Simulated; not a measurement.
# The Al2Te2 bilayer (AB) between two gates, part 2 of 3

How do the bands of the Al2Te2 bilayer (AB) follow a displacement field between two gates?

Plane-wave DFT, PBE-D3(BJ), built-in PAW.

So far. Step 2 (Relaxation): The lattice constant a goes from 4.087 to 4.063 Å.

### Step 3. Gated layer, displacement field 0, start network

The slab is cut off from its images along the normal. Two sheets of opposite charge stand for the gates, so the stack stays neutral in a displacement field; barriers ahead of the sheets keep electrons from leaking to them. The uncharged case sets the zero.

File input.yaml:

```yaml
crystal:
  lattice:
    - [4.0628260104, 0.0, 0.0]
    - [-2.0314130052, 3.5185105362, 0.0]
    - [0.0, 0.0, 56.350016446]
  atoms:
    - { symbol: Te, position: [0.3333333333, 0.6666666667, 0.378881877] }
    - { symbol: Al, position: [0.0, 0.0, 0.4017634307] }
    - { symbol: Al, position: [0.0, 0.0, 0.4469886304] }
    - { symbol: Te, position: [0.3333333333, 0.6666666667, 0.4698366754] }
    - { symbol: Te, position: [0.6666666667, 0.3333333333, 0.5301397285] }
    - { symbol: Al, position: [0.3333333333, 0.6666666667, 0.5530134175] }
    - { symbol: Al, position: [0.3333333333, 0.6666666667, 0.5982347088] }
    - { symbol: Te, position: [0.6666666667, 0.3333333333, 0.621118123] }
  periodic: [true, true, false]
  symmetry: { detect: true }
kpoints:
  mp_grid: { grid: [24, 24, 1] }
  band_path:
    path: [[0, 0, 0], [0.5, 0, 0], [0.33333333, 0.33333333, 0], [0, 0, 0]]
    npoints: 16
hamiltonian:
  xc: pbe
  dispersion: d3bj
scf:
  occupations: { method: fermi_dirac, width: 0.02585 }
  convergence: { dr2_threshold: 1.0e-10 }
output:
  forces: true
  eigenvalues: true
  dos: { projected: true, e_range: [-3, 3], de: 0.01 }
  write_potential: true
  write_density: true
  volumetric_format: npy
  elf: true
external_charges:
  - { charge: 0, barrier: 10, axis: 3, height: 37.5, sigma: 0.25 }
  - { charge: 0, barrier: 10, axis: 3, height: 18.85, sigma: 0.25 }
```

Run with:

```sh
> dft run input.yaml --threads 4 --pin off --max-ram 6144MiB --backend cpu --events-out ev --progress --plain --runs-dir out
```

Numbers of over 12 decimals in the logs are rounded to 6 here.

The log of the run:

```text
[...]
Crystal: 8 atoms, lattice volume = 805.529 Å³
Basis set: ecut = 420 eV, 15753 PW (Γ), exchange–correlation on 60×60×768 points (8 copies of the dense FFT grid, shifted against one another)
Bands: 46, of which v1, the nominal top of the filled ones, is band 38 counted from 1 (37 counted from 0)
Symmetry: 6 space group operations
[...]
k-points: 61 of 576 (time reversal used)
[...]
SCF iter   1: F=—  HF=-30074.793050 eV  |F-HF|=—  |Δ(HF+E_count)|=         —  Δρ=9.46e-4  dr2=2.62e-2  ethr=1.77e-3  ⟨swp⟩=18.1  Hψ=20261  notcnv=0  defer=1
[...]
SCF iter  13: F=-30074.794537 eV  HF=-30074.794537 eV  |F-HF|=5.82e-11  |Δ(HF+E_count)|=  8.91e-10  Δρ=2.11e-8  dr2=1.28e-11  ethr=1.00e-12  ⟨swp⟩=23.9  Hψ=22489  notcnv=0
SCF 1 converged in 13 iterations: F = -30074.794537 eV  dr2 = 1.28e-11
[...]
NSCF: frozen V_eff on 49 k-points
WARN: The output density's exchange-correlation potential varies sharply where the density is thin. Do not read a vacuum level from v_tot or v_xc, or from such a field of the output density. On a cell that repeats whose density bears no net charge and no dipole along the vacuum's axis use v_es (v_loc + v_h of the components); under efield.dipole_correction with no amplitude use v_es + v_field, which holds any externa [...]
SCF converged after 13 iterations
Free energy (F): -30074.794537 eV
[...]
Internal energy: -30074.794537 eV  (E = F + TS)
E sigma→0 (E₀):  -30074.794537 eV
Fermi energy:    -3.847486 eV
[...]
--- Forces (eV/Å), atoms and charges each counted from 1 ---
  atom   1  Te     0.00000000    -0.00000000     0.23995339
  atom   2  Al     0.00000000    -0.00000000     0.02917884
  atom   3  Al     0.00000000    -0.00000000    -0.00073281
  atom   4  Te     0.00000000    -0.00000000    -0.00102362
  atom   5  Te     0.00000000    -0.00000000     0.00089187
  atom   6  Al     0.00000000    -0.00000000     0.00078175
  atom   7  Al    -0.00000000    -0.00000000    -0.02915664
  atom   8  Te    -0.00000000    -0.00000000    -0.24004735
  external charge   1     0.00000000     0.00000000     0.26801143
  external charge   2     0.00000000     0.00000000    -0.26785704
  max |Σ_I F_I| component, the external charges' with the atoms': 1.84e-7 eV/Å
--- Band table (eV; the first three rows and the last of 61) ---
  k-point 0: bands = [... 34 lower, -5.2991, -5.2349, -5.2349, -4.5549, -2.3179, -2.0552, -2.0216, -1.9691, ... 4 higher]
  k-point 1: bands = [... 34 lower, -5.3280, -5.2609, -5.2201, -4.5426, -2.1806, -1.9356, -1.9136, -1.8520, ... 4 higher]
  k-point 2: bands = [... 34 lower, -5.4096, -5.3356, -5.1741, -4.5387, -1.8788, -1.7695, -1.7011, -1.6600, ... 4 higher]
  k-point 60: bands = [... 34 lower, -6.3926, -6.2871, -6.1766, -6.0307, -3.1196, -3.0319, -1.7401, -1.7339, ... 4 higher]
```

Run time: 79 s. Hardware: 4 threads of Intel Xeon Platinum 8375C at 2.90GHz (Ice Lake), shared host; peak memory 2.5 GiB.

Reading the cycles: dr2 is the Hartree energy of the density residual (eV), the measure of convergence; HF is the Harris–Foulkes estimate of the energy, which meets the free energy F at convergence.

This step gave:

```yaml
gap_on_the_k_mesh: 1.355 eV
gap_along_the_path: 1.355 eV
smallest_direct_gap_along_the_path: 2.237 eV
gap_the_smaller_of_path_and_mesh: 1.355 eV
potential_beyond_the_upper_barrier_and_gate_less_the_barrier_from_the_fermi_level: 3.834 eV
```

Running mean over a fixed 2.8 Å (it still follows the layers) of the planar mean; beyond a gate it holds the 10 eV model barrier. Electron's electrostatic potential energy less the Fermi level against z:

| z (Å) | electron's electrostatic potential energy less the Fermi level (eV) |
| --- | --- |
| 4 | 13.9 |
| 5 | 13.9 |
| 6 | 13.9 |
| 7 | 13.9 |
| 8 | 13.9 |
| 9 | 13.9 |
| 10 | 13.9 |
| 11 | 13.9 |
| 12 | 13.9 |
| 13 | 13.9 |
| 14 | 13.9 |
| 15 | 13.9 |
| 16 | 13.9 |
| 17 | 13.8 |
| 18 | 11.9 |
| 19 | 7.94 |
| 20 | 2.70 |
| 21 | -1.11 |
| 22 | -2.73 |
| 23 | -1.85 |
| 24 | -0.998 |
| 25 | -1.97 |
| 26 | -2.73 |
| 27 | -0.590 |
| 28 | 0.782 |
| 29 | 0.478 |
| 30 | -2.28 |
| 31 | -2.26 |
| 32 | -1.32 |
| 33 | -1.50 |
| 34 | -2.40 |
| 35 | -2.02 |
| 36 | 1.22 |
| 37 | 6.05 |
| 38 | 10.6 |
| 39 | 13.6 |
| 40 | 13.8 |
| 41 | 13.8 |
| 42 | 13.8 |
| 43 | 13.8 |
| 44 | 13.8 |
| 45 | 13.8 |
| 46 | 13.8 |
| 47 | 13.8 |
| 48 | 13.8 |
| 49 | 13.8 |
| 50 | 13.8 |
| 51 | 13.8 |
| 52 | 13.8 |

The density of states has structure finer than the step of the table below, so its rows give means over 0.1 eV, whole bins alone (the curve runs from -3 to 2.41 eV). Peaks (eV: height): -2.74: 9.83, -2.68: 13.9, -2.52: 11.8, -2.41: 15.2, -2.22: 9.15, -2.13: 9.89, -1.29: 12.0.

Density of states against energy, zero at the Fermi level of the run, which the smearing sets inside the gap; means over each step:

```csv
energy (eV),density of states (states/eV a cell)
-2.9,6.65
-2.8,6.95
-2.7,10.7
-2.6,8.73
-2.5,9.55
-2.4,11.5
-2.3,7.84
-2.2,7.85
-2.1,8.26
-2.0,5.72
-1.9,5.04
-1.8,4.66
-1.7,4.36
-1.6,4.04
-1.5,3.32
-1.4,3.09
-1.3,5.50
-1.2,0.855
-1.1,0.852
-1.0,0.886
-0.9,0.955
-0.8,1.13
-0.7,1.26
-0.6,0
-0.5,0
-0.4,0
-0.3,0
-0.2,0
-0.1,0
0.0,0
0.1,0
0.2,0
0.3,0
0.4,0
0.5,0
0.6,0
0.7,0.987
0.8,2.63
0.9,3.49
1.0,4.05
1.1,5.45
1.2,5.20
1.3,4.54
1.4,4.23
1.5,4.10
1.6,4.14
1.7,4.28
1.8,4.18
1.9,4.62
2.0,5.50
2.1,6.66
2.2,4.72
2.3,4.87
```

Projected DOS per atom over height of the atomic layer and energy from the Fermi level. Layers: Te Al Al Te Te Al Al Te from below.

Values in states/eV, 22 rows by 8 columns, each cell a mean:
```
0.36 0.65 0.72 0.38 0.38 0.74 0.69 0.38
0.45 0.93 0.98 0.46 0.44 0.95 0.93 0.45
0.34 0.67 0.66 0.34 0.32 0.64 0.62 0.31
0.34 0.62 0.61 0.35 0.33 0.59 0.59 0.33
0.38 0.63 0.61 0.39 0.40 0.64 0.71 0.43
0.43 0.63 0.64 0.42 0.43 0.66 0.64 0.42
0.19 0.28 0.34 0.19 0.24 0.42 0.32 0.22
0.00 0.00 0.01 0.00 0.00 0.01 0.01 0.00
0.00 0.00 0.00 0.00 0.00 0.00 0.00 0.00
0.00 0.00 0.00 0.00 0.00 0.00 0.00 0.00
0.00 0.00 0.00 0.00 0.00 0.00 0.00 0.00
0.00 0.00 0.00 0.00 0.00 0.00 0.00 0.00
0.13 0.07 0.06 0.17 0.16 0.05 0.06 0.11
0.13 0.09 0.09 0.20 0.17 0.07 0.07 0.11
0.25 0.15 0.16 0.28 0.25 0.14 0.12 0.22
0.61 0.31 0.35 0.57 0.58 0.35 0.31 0.59
0.73 0.33 0.33 0.70 0.67 0.32 0.31 0.72
0.80 0.44 0.44 0.87 0.83 0.42 0.40 0.83
1.15 0.62 0.64 1.30 1.15 0.75 0.73 1.32
2.03 0.52 0.73 1.83 2.01 0.61 0.44 1.42
2.02 0.56 0.55 1.72 1.67 0.54 0.56 2.21
1.18 0.42 0.36 1.12 1.16 0.36 0.42 1.31
```
Columns: height of the atomic layer (Å) from 21.4 to 35 (not evenly spaced); rows upwards: energy from the Fermi level (eV) from -2.98 to 2.37.

The electronic bands at the labelled points (eV, zero at the Fermi level of the run, which the smearing sets inside the gap):

| point | band 35 | band 36 | band 37 | band 38 | band 39 | band 40 | band 41 | band 42 |
| --- | --- | --- | --- | --- | --- | --- | --- | --- |
| Γ | -1.45 | -1.39 | -1.39 | -0.71 | 1.53 | 1.79 | 1.83 | 1.88 |
| halfway | -2.14 | -2.04 | -1.36 | -1.09 | 1.15 | 1.34 | 1.90 | 1.97 |
| M | -2.55 | -2.53 | -2.28 | -2.15 | 0.67 | 0.76 | 1.10 | 1.25 |
| halfway | -2.58 | -2.43 | -2.23 | -2.13 | 1.08 | 1.16 | 1.74 | 1.97 |
| K | -2.55 | -2.44 | -2.33 | -2.18 | 0.73 | 0.82 | 2.11 | 2.11 |
| halfway | -2.67 | -2.57 | -1.36 | -1.19 | 1.76 | 1.84 | 2.47 | 2.58 |
| Γ | -1.45 | -1.39 | -1.39 | -0.71 | 1.53 | 1.79 | 1.83 | 1.88 |

Force by atom:

| atom | x (eV/Å) | y (eV/Å) | z (eV/Å) | size |
| --- | --- | --- | --- | --- |
| Te1 | 0.000 | 0.000 | 0.240 | 0.240 |
| Al2 | 0.000 | 0.000 | 0.029 | 0.029 |
| Al3 | 0.000 | 0.000 | -0.001 | 0.001 |
| Te4 | 0.000 | 0.000 | -0.001 | 0.001 |
| Te5 | 0.000 | 0.000 | 0.001 | 0.001 |
| Al6 | 0.000 | 0.000 | 0.001 | 0.001 |
| Al7 | 0.000 | 0.000 | -0.029 | 0.029 |
| Te8 | 0.000 | 0.000 | -0.240 | 0.240 |

ELF in the ca plane at fractional y = 0.667, with atoms of Te and Al within 0.2 Å of it. It is the smooth field of the valence electrons, not physical close to the nuclei.

Ten even steps from '0' (0.00) to '9' (0.85), each cell a mean:
```
00000000000000001233456544565445654321004777
00000000000000000001234434676433432100015776
00000000000000000123455544565445554321004777
00000000000000124677778753333357877765102567
00000000000001368986667863111257766678510245
00000000000002589964235763100257532368820013
00000000000002699851004563000256410047940002
00000000000002699851003563000256410047940001
00000000000002589863225663000256532368820013
00000000000001368976567863111257765678510135
00000000000000135777778753333357887775201467
```
Columns run along c (16.0 Å, from fractional 0.25 to 0.53 of the cell), rows up along a (4.1 Å). Atoms in or near the plane, at fractional coordinates: Te at (0.38, 0.33), Te at (0.47, 0.33).

Electrostatic potential energy in the ca plane at fractional y = 0.667, with atoms of Te and Al within 0.2 Å of it. With pseudopotentials it is smooth inside the atoms' cores, unlike the true potential.

Ten even steps from '0' (-22 eV) to '9' (10 eV), each cell a mean:
```
99999999999998766666555445566554555666666554
99999999999998766666655445565544556666666543
99999999999998766666655445566544555666666554
99999999999998766655445555666555544556666655
99999999999998766531013556666655310135666665
99999999999998766403530356666664025303666665
99999999999998765218991256666653099931566665
99999999999998765219991256666653099931566665
99999999999998766404740356666654037503566665
99999999999998766530002556666665300025666665
99999999999998766654445555666555544456666655
```
Columns run along c (16.0 Å, from fractional 0.25 to 0.53 of the cell; values clipped at the 3rd and 97th percentile), rows up along a (4.1 Å). Atoms in or near the plane, at fractional coordinates: Te at (0.38, 0.33), Te at (0.47, 0.33).

Valence density in the ca plane at fractional y = 0.667, with atoms of Te and Al within 0.2 Å of it. It is the smooth field of the valence electrons, not physical close to the nuclei.

Ten steps, logarithmic in the rise over the least value, from '0' (0 e/Å³) to '9' (14 e/Å³), each cell a mean:
```
00000000000000000001111111000111111100000112
00000000000000000000111111111111111000000122
00000000000000000001111111000111111100000112
00000000000000000012222111000011222211000111
00000000000000000123433210000012234321000011
00000000000000001246764210000012367642100001
00000000000000001358985310000012489963100000
00000000000000001358995310000012589963100000
00000000000000001246874210000012368742100001
00000000000000000123433210000012234331100011
00000000000000000012222110000011222211000011
```
Columns run along c (16.0 Å, from fractional 0.25 to 0.53 of the cell), rows up along a (4.1 Å). Atoms in or near the plane, at fractional coordinates: Te at (0.38, 0.33), Te at (0.47, 0.33).

The gap, the smaller of path and mesh, is 1.355 eV.

### Step 4. Gated layer, displacement field 1.81 V/nm

input.yaml: that of step 3 with these lines changed.

```diff
@@ -30,3 +30,2 @@
   eigenvalues: true
-  dos: { projected: true, e_range: [-3, 3], de: 0.01 }
   write_potential: true
@@ -34,5 +33,6 @@
   volumetric_format: npy
-  elf: true
 external_charges:
   - { charge: 0, barrier: 10, axis: 3, height: 37.5, sigma: 0.25 }
+  - { charge: -0.014295, axis: 3, height: 39.0, sigma: 0.33 }
   - { charge: 0, barrier: 10, axis: 3, height: 18.85, sigma: 0.25 }
+  - { charge: 0.014295, axis: 3, height: 17.35, sigma: 0.33 }
```

The log of the run:

```text
[...]
Crystal: 8 atoms, lattice volume = 805.529 Å³
Basis set: ecut = 420 eV, 15753 PW (Γ), exchange–correlation on 60×60×768 points (8 copies of the dense FFT grid, shifted against one another)
Bands: 46, of which v1, the nominal top of the filled ones, is band 38 counted from 1 (37 counted from 0)
Symmetry: 6 space group operations
[...]
k-points: 61 of 576 (time reversal used)
[...]
SCF iter  16: F=-30074.785978 eV  HF=-30074.785978 eV  |F-HF|=3.49e-10  |Δ(HF+E_count)|=  9.97e-10  Δρ=3.45e-8  dr2=4.59e-11  ethr=1.00e-12  ⟨swp⟩=25.7  Hψ=23362  notcnv=0
SCF 1 converged in 16 iterations: F = -30074.785978 eV  dr2 = 4.59e-11
[...]
SCF converged after 16 iterations
Free energy (F): -30074.785978 eV
[...]
Internal energy: -30074.785978 eV  (E = F + TS)
E sigma→0 (E₀):  -30074.785978 eV
Fermi energy:    -3.863127 eV
[...]
--- Forces (eV/Å), atoms and charges each counted from 1 ---
  atom   1  Te     0.00000000     0.00000000     0.22468372
  atom   2  Al     0.00000000    -0.00000000     0.05499345
  atom   3  Al     0.00000000    -0.00000000     0.02087033
  atom   4  Te    -0.00000000    -0.00000000    -0.02130970
  atom   5  Te    -0.00000000     0.00000000    -0.02255202
  atom   6  Al     0.00000000    -0.00000000     0.02179006
  atom   7  Al     0.00000000    -0.00000000    -0.00290360
  atom   8  Te    -0.00000000    -0.00000000    -0.25316384
  external charge   1     0.00000000     0.00000000     0.25698324
  external charge   2     0.00000000     0.00000000    -0.00129633
  external charge   3     0.00000000     0.00000000    -0.27938424
  external charge   4     0.00000000     0.00000000     0.00128957
  max |Σ_I F_I| component, the external charges' with the atoms': 6.49e-7 eV/Å
--- Band table (eV; the first three rows and the last of 61) ---
  k-point 0: bands = [... 34 lower, -5.2848, -5.1616, -5.1616, -4.5446, -2.3558, -2.1028, -2.0090, -1.9016, ... 4 higher]
  k-point 1: bands = [... 34 lower, -5.3129, -5.2226, -5.1894, -4.5321, -2.2209, -1.9840, -1.8985, -1.7843, ... 4 higher]
  k-point 2: bands = [... 34 lower, -5.3930, -5.2681, -5.1830, -4.5278, -1.9277, -1.8217, -1.6674, -1.6005, ... 4 higher]
  k-point 60: bands = [... 34 lower, -6.4182, -6.3963, -6.0632, -6.0291, -3.1401, -3.0191, -1.8260, -1.6633, ... 4 higher]
```

Run time: 89 s. Hardware: 4 threads; peak memory 2.2 GiB.

This step gave:

```
gap on the k-mesh                                                                   : 1.298 eV
gap along the path                                                                  : 1.298 eV
smallest direct gap along the path                                                  : 2.182 eV
gap, the smaller of path and mesh                                                   : 1.298 eV
potential beyond the upper barrier and gate, less the barrier, from the Fermi level : 4.509 eV
```

Electronic bands along the path, in eV, zero at the Fermi level of the run, which the smearing sets inside the gap:

| point | band 35 | band 36 | band 37 | band 38 | band 39 | band 40 | band 41 | band 42 |
| --- | --- | --- | --- | --- | --- | --- | --- | --- |
| Γ | -1.42 | -1.30 | -1.30 | -0.68 | 1.51 | 1.76 | 1.85 | 1.96 |
| halfway | -2.11 | -1.97 | -1.37 | -1.05 | 1.13 | 1.38 | 1.87 | 2.04 |
| M | -2.60 | -2.46 | -2.18 | -2.16 | 0.64 | 0.79 | 1.17 | 1.24 |
| halfway | -2.56 | -2.46 | -2.20 | -2.08 | 1.03 | 1.24 | 1.70 | 2.03 |
| K | -2.56 | -2.53 | -2.20 | -2.17 | 0.72 | 0.84 | 2.04 | 2.20 |
| halfway | -2.58 | -2.55 | -1.38 | -1.14 | 1.70 | 1.92 | 2.47 | 2.55 |
| Γ | -1.42 | -1.30 | -1.30 | -0.68 | 1.51 | 1.76 | 1.85 | 1.96 |

Force by atom:

```
atom  x (eV/Å)  y (eV/Å)  z (eV/Å)   size
 Te1     0.000     0.000     0.225  0.225
 Al2     0.000     0.000     0.055  0.055
 Al3     0.000     0.000     0.021  0.021
 Te4     0.000     0.000    -0.021  0.021
 Te5     0.000     0.000    -0.023  0.023
 Al6     0.000     0.000     0.022  0.022
 Al7     0.000     0.000    -0.003  0.003
 Te8     0.000     0.000    -0.253  0.253
```

The gap, the smaller of path and mesh, is 1.298 eV.

### Step 5. Gated layer, displacement field -1.81 V/nm

input.yaml: that of step 4 with these lines changed.

```diff
@@ -35,4 +35,4 @@
   - { charge: 0, barrier: 10, axis: 3, height: 37.5, sigma: 0.25 }
-  - { charge: -0.014295, axis: 3, height: 39.0, sigma: 0.33 }
+  - { charge: 0.014295, axis: 3, height: 39.0, sigma: 0.33 }
   - { charge: 0, barrier: 10, axis: 3, height: 18.85, sigma: 0.25 }
-  - { charge: 0.014295, axis: 3, height: 17.35, sigma: 0.33 }
+  - { charge: -0.014295, axis: 3, height: 17.35, sigma: 0.33 }
```

The log of the run:

```text
[...]
Crystal: 8 atoms, lattice volume = 805.529 Å³
Basis set: ecut = 420 eV, 15753 PW (Γ), exchange–correlation on 60×60×768 points (8 copies of the dense FFT grid, shifted against one another)
Bands: 46, of which v1, the nominal top of the filled ones, is band 38 counted from 1 (37 counted from 0)
Symmetry: 6 space group operations
[...]
k-points: 61 of 576 (time reversal used)
[...]
--- Band table (eV; the first three rows and the last of 61) ---
  k-point 0: bands = [... 34 lower, -5.2681, -5.1338, -5.1338, -4.5399, -2.3659, -2.1365, -1.9974, -1.8672, ... 4 higher]
  k-point 1: bands = [... 34 lower, -5.2952, -5.2229, -5.1618, -4.5261, -2.2325, -2.0177, -1.8863, -1.7491, ... 4 higher]
  k-point 2: bands = [... 34 lower, -5.3781, -5.2409, -5.1912, -4.5199, -1.9447, -1.8486, -1.6565, -1.5691, ... 4 higher]
  k-point 60: bands = [... 34 lower, -6.4079, -6.2855, -6.1801, -5.9756, -3.2248, -2.9271, -1.8315, -1.6480, ... 4 higher]
[key lines of the parts left out:]
SCF converged after 16 iterations
Free energy (F): -30074.785181 eV
Fermi energy:    -3.870418 eV
```

Wall time 91 s (4 threads); peak memory 2.2 GiB; 6 min of CPU time.

Electronic bands along the path, in eV, zero at the Fermi level of the run, which the smearing sets inside the gap:

| point | band 35 | band 36 | band 37 | band 38 | band 39 | band 40 | band 41 | band 42 |
| --- | --- | --- | --- | --- | --- | --- | --- | --- |
| Γ | -1.40 | -1.26 | -1.26 | -0.67 | 1.50 | 1.73 | 1.87 | 2.00 |
| halfway | -2.09 | -1.93 | -1.39 | -1.02 | 1.11 | 1.42 | 1.83 | 2.09 |
| M | -2.49 | -2.43 | -2.31 | -2.06 | 0.62 | 0.83 | 1.05 | 1.36 |
| halfway | -2.61 | -2.42 | -2.18 | -2.06 | 1.02 | 1.24 | 1.75 | 2.00 |
| K | -2.54 | -2.42 | -2.31 | -2.11 | 0.65 | 0.94 | 2.04 | 2.22 |
| halfway | -2.55 | -2.53 | -1.40 | -1.10 | 1.70 | 1.93 | 2.45 | 2.54 |
| Γ | -1.40 | -1.26 | -1.26 | -0.67 | 1.50 | 1.73 | 1.87 | 2.00 |

The gap, the smaller of path and mesh, is 1.273 eV.

(Part 2 of 3 ends here.)

[Logs are printed without paths, hosts, clocks, repeated set-up lines and the standing remarks that a program may print on its own settings, such as how far it seeks lower states.]

[Hosts, paths, dates, database ids (printed as entryN), source tags and the programs' standing remarks are cut or masked in the printed files.]

[Maps of the electrostatic potential energy from the program leave out the sawtooth potential of an applied field or a dipole correction, so their vacuum need not be flat; planar profiles and work functions include it.]

[The density of states shown here was stored with 400 of the rows of the run's finer table, so its peaks can read low, often by over a quarter, or be missed, and its means over a window can be off by a tenth or more.]
